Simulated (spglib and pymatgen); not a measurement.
## AgPt4: a form to analyse

A powder of AgPt$_{4}$ is trigonal.

Simulated powder pattern, Cu Kα, λ = 1.54184 Å (kinematic, ideal powder, no thermal factors, no anomalous dispersion; the 18 strongest lines at most, above 1 %, up to 2θ = 90°):

```csv
2θ (°),I/Imax (%)
7.52,15
15.08,2.9
22.70,1.0
37.58,1.0
38.30,37
39.69,100
42.93,1.3
45.75,67
50.82,1.1
65.75,23
67.64,21
78.72,14
80.49,26
81.38,13
82.01,4.1
85.52,12
```

Q: Index the lines and give the lattice centring and cell parameters.

A: Centring R, a = 2.770 Å, b = 2.770 Å, c = 35.248 Å, α = 90.00°, β = 90.00°, γ = 120.00°. Lines: 7.52° (0003), 15.08° (0006), 22.70° (0009), 37.58° (1 0 -1 1), 38.30° (0 0 0 15), 39.69° (0 1 -1 5), 42.93° (0 1 -1 8), 45.75° (1 0 -1 10), 50.82° (1 0 -1 13), 65.75° (0 1 -1 20), 67.64° (1 1 -2 0), 78.72° (1 0 -1 25), 80.49° (1 1 -2 15), 81.38° (2 0 -2 5), 82.01° (0 0 0 30), 85.52° (0 2 -2 10). The structure behind the pattern has space group R-3m, hexagonal axes (No. 166); the lines alone need not fix it.

Structure: Materials Project mp-1229032, relaxed with DFT. Worked out with spglib and pymatgen to 0.01 Å.
